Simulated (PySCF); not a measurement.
Mo(NH)(F)2(Cl)2 (Cl2F2HMoN), SMILES [Mo]([Cl])([F])(=[NH])([Cl])[F], multiplicity 1. Heavy atoms are numbered as in [Mo:1](=[NH:2])([F:4])([F:5])([Cl:6])[Cl:7]. Hydrogens are named by the atom that carries them.

The structure is a stationary point at B3LYP-D3(BJ)/def2-SVP. The spin state was assumed, not searched. The def2 effective core potentials stand for the cores of Mo; spin–orbit coupling is left out.

The numbers are results of r2SCAN/def2-TZVP (PySCF), not measurements.

Atomic charges (e), one atom of each kind:

```json
[
 {"atom": "Mo1", "Mulliken": "1.64", "Löwdin": "0.32"},
 {"atom": "N2 (NH)", "Mulliken": "-0.54", "Löwdin": "-0.23"},
 {"atom": "H on N2", "Mulliken": "0.28", "Löwdin": "0.18"},
 {"atom": "F4", "Mulliken": "-0.39", "Löwdin": "-0.22"},
 {"atom": "Cl6", "Mulliken": "-0.30", "Löwdin": "0.08"}
]
```
